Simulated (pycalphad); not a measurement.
# Effect of Al content in Ti-Al

Computed with pycalphad from the COST 507 light-alloy database (1999), at 1 atm. The database dates from 1999; later assessments differ in places, in temperatures and in the compounds included. Phase fractions are per mole of atoms. Kinetics are ignored, which matters at the lower temperatures.

| alloy | liquidus (°C) | first solid | solidus (°C) | phases at 327 °C |
|---|---|---|---|---|
| Ti-0.3674Al (wt.%) | 1670 | bcc | 1670 | hcp 1.00 |
| Ti-0.737Al (wt.%) | 1672 | bcc | 1672 | hcp 1.00 |
| Ti-1.109Al (wt.%) | 1675 | bcc | 1674 | hcp 1.00 |
| Ti-1.482Al (wt.%) | 1677 | bcc | 1676 | hcp 1.00 |
| Ti-4.552Al (wt.%) | 1695 | bcc | 1692 | hcp 1.00 |
| Ti-6.141Al (wt.%) | 1702 | bcc | 1699 | hcp 0.90, ALM_D019 0.10 |

Database names, with the compositions (at.%) that they take in these runs: ALM_D019: Ti 77 Al 22.
